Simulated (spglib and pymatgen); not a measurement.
The cell below is in an arbitrary setting: basis, origin, orientation and order of atoms are not standard.

```
Ti2Sb
1.0
    1.96038     1.96038   -22.10472
    0.00000     3.92075     0.00000
    1.96038    -1.96038     7.36824
Sb Ti
4 8
Cartesian
  1.17017   2.93709   0.94866
  3.13055   0.97672 -17.01982
  1.17017   2.93709  -9.65158
  3.13055   0.97672  -6.41958
  3.13055   0.97672  -9.20006
  1.17017   2.93709  -1.83182
  3.13055   0.97672 -14.23934
  1.17017   0.97672   3.01678
  1.17017   2.93709  -6.87110
  1.17017   0.97672  -4.35146
  1.17017   0.97672 -11.71970
  3.13055   2.93709 -11.71970
```

**Question.** What is the symmetry of this crystal? Give space group, standard cell and sites.

**Answer.** Tetragonal, point group 4/mmm, Pearson symbol tI12; the primitive cell holds 6 atoms. Sites, in one of the equivalent choices of origin:

Space group I4/mmm (No. 139); a = b = 3.921 Å, c = 14.736 Å, α = β = γ = 90.00°

| atom | site | symmetry | x | y | z |
|---|---|---|---|---|---|
| Ti | 4e | 4mm | 0.0000 | 0.0000 | 0.1710 |
| Ti | 4c | mmm. | 0.0000 | 0.5000 | 0.0000 |
| Sb | 4e | 4mm | 0.0000 | 0.0000 | 0.3597 |

The structure is the DFT-relaxed one (GGA, GGA+U or r2SCAN) of Materials Project entry mp-1206780. By spglib and pymatgen, symprec 0.01 Å.
